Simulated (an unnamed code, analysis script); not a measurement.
```xyz
2
Lattice="2.747 0.000 0.000 -1.374 2.379 0.000 0.000 0.000 4.119" Properties=species:S:1:pos:R:3 pbc="T T T" subject="Stoner picture of MnGa" method="LDA, PAW set soft_1 (files made for PBE); collinear runs at fixed total moment and in a field on the spins (and 4 further levels or steps)" program="unnamed code and analysis script 1" settings_of_one_run="cutoff 420 eV, 16×16×9 k-mesh, Fermi-Dirac occupations, smearing width 0.05 eV" notes="I·N/2 = 1.8 is over 1, so the state without spin is unstable to a uniform moment. In doubt: the program’s search for lower states was switched off, so a lower magnetic state than those reached may exist." state_of_the_free_run="ferromagnetic" net_moment_of_the_free_run="1.74 μB" energy_of_the_free_run_from_the_state_without_spin="-186 meV a cell" lowest_of_the_fixed_moments_tried="M = 1.818 μB, -185 meV" dm_db_between_0_and_500_t="0.181 μB a cell per 1000 T"
Mn    0.000    0.000    0.000
Ga    0.000    1.586    2.059
```

```xyz
4
Lattice="3.691 0.000 0.000 0.000 3.691 0.000 0.000 0.000 3.691" Properties=species:S:1:pos:R:3 pbc="T T T" subject="Stoner picture of Ni3Sb" method="PBE, PAW set soft_1; collinear runs at fixed total moment and in a field on the spins (and 4 further levels or steps)" program="unnamed code and analysis script 1" settings_of_one_run="cutoff 420 eV, 11×11×11 k-mesh, Fermi-Dirac occupations, smearing width 0.1 eV" notes="In doubt: the program’s search for lower states was switched off, so a lower magnetic state than those reached may exist." state_of_the_free_run="non-magnetic" net_moment_of_the_free_run="0 μB" energy_of_the_free_run_from_the_state_without_spin="0 meV a cell" lowest_of_the_fixed_moments_tried="M = 0 μB, 0 meV" dm_db_between_0_and_500_t="0.482 μB a cell per 1000 T"
Ni    0.000    1.846    1.846
Ni    1.846    0.000    1.846
Ni    1.846    1.846    0.000
Sb    0.000    0.000    0.000
```

Measured cost of this study's runs, whether or not they are used above (unnamed code, cutoff 420 eV), on shared hosts:

| run | level | formula | atoms | k-mesh | hardware | runs | wall time |
| --- | --- | --- | --- | --- | --- | --- | --- |
| SCF | PBE, spin-polarised | Ni3Sb | 4 | 6×6×6 | 2 threads of Arm Neoverse V2 | 1 | 4 s |
| SCF | PBE, spin-polarised | Ni3Sb | 4 | 11×11×11 | 2 threads of Arm Neoverse V2 | 1 | 11 s |
| SCF | PBE | Ni3Sb | 4 | 11×11×11 | 1 thread of Arm Neoverse V2 | 2 | 6.4 to 7.1 s each |
| SCF | PBE, spin-polarised | Ni3Sb | 4 | 11×11×11 | 1 thread of Arm Neoverse V2 | 15 | 14 to 35 s each |
| SCF | LDA, spin-polarised | MnGa | 2 | 11×11×7 | 2 threads of Arm Neoverse V2 | 1 | 6.9 s |
| SCF, from a saved state | LDA, spin-polarised | MnGa | 2 | 16×16×9 | 2 threads of Arm Neoverse V2 | 1 | 6.7 s |
| SCF | LDA | MnGa | 2 | 16×16×9 | 1 thread of Arm Neoverse V2 | 2 | 6.3 to 6.6 s each |
| SCF | LDA, spin-polarised | MnGa | 2 | 16×16×9 | 1 thread of Arm Neoverse V2 | 15 | 13 to 25 s each |

Each time is that of one step. Some steps read the files of earlier runs, which need not all be listed here.

[Logs and program files are shortened in this print: banners, set-up blocks, solver, clock and traceback lines can be left out without a mark of their own.]

[Logs are printed without paths, hosts, clocks, repeated set-up lines and the standing remarks that a program may print on its own settings, such as how far it seeks lower states.]

[Hosts, paths, dates, database ids (printed as entryN), source tags and the programs' standing remarks are cut or masked in the printed files.]
